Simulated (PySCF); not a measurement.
Gas-phase reaction: 2 Li ⇌ Li₂

Method: PySCF energies (xtb for GFN2) plus ideal-gas RRHO corrections (1 bar). 'Table' is the NASA 1993 thermochemical table (part measured, part estimated). After a fit of one offset per element over all species, the range-separated, M06-2X, PBE0/def2-QZVP and CCSD(T)/def2-TZVPP enthalpies, where run, lie to one side of the table for Li₂ (-29 kJ/mol): a fault of the table's entry, another state or a shared error of the levels is possible; this was not checked at source. † marks an energy on the PBE0/def2-TZVP geometry and frequencies; other levels use their own. MP2 and CCSD(T) freeze the core. 6-31G* has spherical d functions here. Open shells (unrestricted): Li (multiplicity 2); the rest are closed-shell singlets. GFN2 has no spin-polarisation term. B3LYP is the form with VWN-RPA correlation. For Li the outer core is correlated in a valence basis, which is rough. MP2 isn't extrapolated to the basis-set limit. CCSD(T) isn't extrapolated to the basis-set limit. The table's entry may be an old estimate for Li₂ (not checked at source).

| level | ΔH°(298 K), kJ |
|---|---|
| table | -102.7 |
| B3LYP/def2-TZVP† | ___ |
| CCSD(T)/def2-SVP† | ___ |
| CCSD(T)/def2-TZVPP† | -94.3 |
| GFN2-xTB | -346.1 |
| HF/6-31G* | -11.1 |
| MP2/def2-SVP† | ___ |
| PBE/def2-SVP | -86.3 |
| PBE/def2-TZVP† | -83.0 |
| ωB97M-V/def2-TZVP† | ___ |
| ωB97X-V/def2-TZVP† | -85.4 |

Q: Some entries are withheld; supply them.

A: 
- B3LYP/def2-TZVP†, ΔH°(298 K), kJ: -85.3
- CCSD(T)/def2-SVP†, ΔH°(298 K), kJ: -84.1
- MP2/def2-SVP†, ΔH°(298 K), kJ: -56.0
- ωB97M-V/def2-TZVP†, ΔH°(298 K), kJ: -96.4
